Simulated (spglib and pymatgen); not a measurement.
This cell was written in a non-standard basis with a shifted origin.

```yaml
crystal:
  lattice:
    - [8.08938, 1.49079, -10.14181]
    - [-12.23805, 10.20067, 8.55130]
    - [17.13736, -7.88423, -4.30298]
  atoms:
    - { symbol: Cl, position: [0.67337, 0.72672, 0.50434] }
    - { symbol: Cl, position: [0.97598, 0.57108, 0.50227] }
    - { symbol: Cl, position: [0.28729, 0.84064, 0.50434] }
    - { symbol: Cl, position: [0.10567, 0.97359, 0.52210] }
    - { symbol: Cl, position: [0.89704, 0.99214, 0.50227] }
    - { symbol: Cl, position: [0.50483, 0.62929, 0.02210] }
    - { symbol: Cl, position: [0.26137, 0.62929, 0.52210] }
    - { symbol: Cl, position: [0.34913, 0.97359, 0.02210] }
    - { symbol: Cl, position: [0.89704, 0.51184, 0.02197] }
    - { symbol: Cl, position: [0.71346, 0.57108, 0.00227] }
    - { symbol: Cl, position: [0.32321, 0.24228, 0.51990] }
    - { symbol: Cl, position: [0.72273, 0.60273, 0.76212] }
    - { symbol: Cl, position: [0.71346, 0.09078, 0.52197] }
    - { symbol: Cl, position: [0.93713, 0.35620, 0.51990] }
    - { symbol: Cl, position: [0.32321, 0.72672, 0.00434] }
    - { symbol: Cl, position: [0.28729, 0.35620, 0.01990] }
    - { symbol: Cl, position: [0.50483, 0.10933, 0.50214] }
    - { symbol: Cl, position: [0.97598, 0.09078, 0.02197] }
    - { symbol: Cl, position: [0.67337, 0.24228, 0.01990] }
    - { symbol: Cl, position: [0.10019, 0.48019, 0.76212] }
    - { symbol: Cl, position: [0.63452, 0.99214, 0.00227] }
    - { symbol: Cl, position: [0.93713, 0.84064, 0.00434] }
    - { symbol: Cl, position: [0.63452, 0.51184, 0.52197] }
    - { symbol: Cl, position: [0.10567, 0.45363, 0.00214] }
    - { symbol: Cl, position: [0.26137, 0.10933, 0.00214] }
    - { symbol: Cl, position: [0.88777, 0.48019, 0.26212] }
    - { symbol: Cl, position: [0.51031, 0.60273, 0.26212] }
    - { symbol: Cl, position: [0.34913, 0.45363, 0.50214] }
    - { symbol: Er, position: [0.21155, 0.44873, 0.26212] }
    - { symbol: Er, position: [0.39895, 0.63419, 0.76212] }
    - { symbol: Er, position: [0.10767, 0.33150, 0.76212] }
    - { symbol: Er, position: [0.58291, 0.33150, 0.26212] }
    - { symbol: Er, position: [0.71349, 0.44873, 0.76212] }
    - { symbol: Er, position: [0.89701, 0.63419, 0.26212] }
    - { symbol: Er, position: [0.50283, 0.75142, 0.26212] }
    - { symbol: Er, position: [0.02759, 0.75142, 0.76212] }
    - { symbol: Rb, position: [0.04184, 0.98664, 0.26212] }
    - { symbol: Rb, position: [0.95902, 0.98664, 0.76212] }
    - { symbol: Rb, position: [0.56866, 0.09628, 0.76212] }
    - { symbol: Rb, position: [0.65148, 0.09628, 0.26212] }
```

Task: What is the symmetry of this crystal? Give space group, standard cell and sites.

Result: Orthorhombic, point group mmm, Pearson symbol oP40; the primitive cell holds 40 atoms. Sites, in one of the equivalent choices of origin:

Space group Pnma (No. 62); a = 13.0582 Å, b = 6.8860 Å, c = 12.5073 Å, α = β = γ = 90.00°

| atom | site | symmetry | x | y | z |
|---|---|---|---|---|---|
| Rb | 4c | .m. | 0.0414 | 0.2500 | 0.8048 |
| Er | 4c | .m. | 0.2376 | 0.2500 | 0.4600 |
| Er | 4c | .m. | 0.2490 | 0.2500 | 0.1573 |
| Cl | 8d | 1 | 0.1751 | 0.0078 | 0.3070 |
| Cl | 8d | 1 | 0.1217 | 0.0100 | 0.5778 |
| Cl | 8d | 1 | 0.1313 | 0.0098 | 0.0395 |
| Cl | 4c | .m. | 0.3938 | 0.2500 | 0.3113 |

Structure: Materials Project mp-1209372, relaxed with DFT. (spglib and pymatgen; tolerance 0.01 Å.)
